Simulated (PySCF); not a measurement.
Gas-phase reaction: 2 SiCl3F + F2 → 2 SiCl2F2 + Cl2

Method: PySCF energies (xtb for GFN2) plus ideal-gas RRHO corrections (1 bar). † marks an energy on the PBE0/def2-TZVP geometry and frequencies; other levels use their own. CCSD(T) freezes the core. All species are closed-shell singlets. B3LYP is the form with VWN-RPA correlation. CCSD(T) isn't extrapolated to the basis-set limit; its ΔH°(298 K) is -411.2 kJ in def2-SVP and -464.9 kJ in def2-TZVPP. The harmonic model lacks anharmonicity and excited electronic states, which grow with temperature; levels with a mode under 35 cm⁻¹ are left out.

```tsv
level	ΔE electronic, kJ	ΔH°(298 K), kJ	ΔS°(298 K), J/K	ΔG°(1200 K), kJ
B3LYP/def2-TZVP†	-475	-473	4	-475
BLYP/def2-TZVP†	-457	-455	4	-457
CCSD(T)/def2-SVP†	-413	-411	4	-413
GFN2-xTB	-429	-425	3	-425
PBE/def2-TZVP†	-437	-435	4	-437
PBE0/def2-QZVP†	-467	-465	4	-467
PBE0/def2-SVP†	-404	-402	4	-405
PBE0/def2-TZVP	-458	-455	4	-458
LDA/def2-TZVP†	-458	-456	4	-458
```
ΔH° is lowest at B3LYP/def2-TZVP† and highest at PBE0/def2-SVP†. No reference value is set beside these.
